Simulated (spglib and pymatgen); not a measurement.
LuTe3 in Cmcm

Space group Cmcm (No. 63); a = 4.3019 Å, b = 25.8618 Å, c = 4.3067 Å, α = β = γ = 90.00°

```csv
atom,site,symmetry,x,y,z
Lu,4c,m2m,0.0000,0.1724,0.2500
Te,4c,m2m,0.0000,0.0764,0.7500
Te,4c,m2m,0.0000,0.5761,0.2500
Te,4c,m2m,0.0000,0.2930,0.2500
```

Task: Expand the sites to the full conventional cell.

Result: 16 atoms, in fractional coordinates:

| atom | x | y | z |
|---|---|---|---|
| Lu | 0.0000 | 0.1724 | 0.2500 |
| Lu | 0.0000 | 0.8276 | 0.7500 |
| Lu | 0.5000 | 0.3276 | 0.7500 |
| Lu | 0.5000 | 0.6724 | 0.2500 |
| Te | 0.0000 | 0.0764 | 0.7500 |
| Te | 0.0000 | 0.9236 | 0.2500 |
| Te | 0.5000 | 0.4236 | 0.2500 |
| Te | 0.5000 | 0.5764 | 0.7500 |
| Te | 0.0000 | 0.4239 | 0.7500 |
| Te | 0.0000 | 0.5761 | 0.2500 |
| Te | 0.5000 | 0.0761 | 0.2500 |
| Te | 0.5000 | 0.9239 | 0.7500 |
| Te | 0.0000 | 0.2930 | 0.2500 |
| Te | 0.0000 | 0.7070 | 0.7500 |
| Te | 0.5000 | 0.2070 | 0.7500 |
| Te | 0.5000 | 0.7930 | 0.2500 |

The structure is the DFT-relaxed one (GGA, GGA+U or r2SCAN) of Materials Project entry mp-1080689. Analysis: spglib and pymatgen, 0.01 Å.
